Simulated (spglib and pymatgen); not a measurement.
Space group I-43d (No. 220); a = b = c = 8.011 Å, α = β = γ = 90.00°

| atom | site | symmetry | x | y | z |
|---|---|---|---|---|---|
| Lu | 16c | .3. | 0.1999 | 0.1999 | 0.1999 |
| C | 24d | 2.. | 0.0410 | 0.5000 | 0.2500 |

Question: How many optical modes are there at Γ, of which symmetry, and which show in IR and Raman spectra?

Answer: Point group -43m, 20 atoms in the primitive cell, 60 modes. Γ = 2A1 + 2A2 + 4E + 8T1 + 8T2. Acoustic: T2. IR active: 7T2. Raman active: 2A1 + 4E + 7T2. Silent: 2A2 + 8T1. (Labels as in phonopy's character tables, standard setting.)

Coordinates from mp-15319 of the Materials Project (computed, not measured). (spglib and pymatgen; tolerance 0.01 Å.)
